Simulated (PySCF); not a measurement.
Gas-phase reaction: 2 ZrCl₃OH + O₂ → 2 ZrOCl₂ + 2 HOCl

Energies from PySCF (xtb for GFN2), thermal terms from the rigid-rotor harmonic-oscillator model, ideal gas at 1 bar. † marks an energy on the PBE0/def2-TZVP geometry and frequencies; other levels use their own. Open shells (unrestricted): O₂ (multiplicity 3); the rest are closed-shell singlets. GFN2 has no spin-polarisation term. Zr: scalar-relativistic def2 core potential, no spin-orbit coupling. ZrCl₃OH, ZrOCl₂: computed as isolated molecules; such fragments, hydroxides, amides, oligomers or adducts are transient or little studied in the gas. The harmonic model lacks anharmonicity and excited electronic states, which grow with temperature; levels with a mode under 35 cm⁻¹ are left out. Soft modes under 120 cm⁻¹ make the harmonic entropy rough for ZrCl₃OH, ZrOCl₂.

ΔH° and ΔS° at 298 K: BLYP/def2-TZVP† 608 kJ, 182 J/K; GFN2-xTB 535 kJ, 149 J/K; HF/def2-TZVP† 816 kJ, 182 J/K.

Problem. With the heat capacities included, give log10 K (1 bar) at 800, 1000, 1200, 1600, 1800 K from BLYP/def2-TZVP†, GFN2-xTB, HF/def2-TZVP†.

Solution. 
```json
[
 {"T (K)": "800", "BLYP/def2-TZVP†": "-30.8", "GFN2-xTB": "-27.7", "HF/def2-TZVP†": "-44.3"},
 {"T (K)": "1000", "BLYP/def2-TZVP†": "-23.0", "GFN2-xTB": "-20.9", "HF/def2-TZVP†": "-33.9"},
 {"T (K)": "1200", "BLYP/def2-TZVP†": "-17.9", "GFN2-xTB": "-16.5", "HF/def2-TZVP†": "-27.0"},
 {"T (K)": "1600", "BLYP/def2-TZVP†": "-11.6", "GFN2-xTB": "-10.9", "HF/def2-TZVP†": "-18.4"},
 {"T (K)": "1800", "BLYP/def2-TZVP†": "-9.5", "GFN2-xTB": "-9.1", "HF/def2-TZVP†": "-15.5"}
]
```
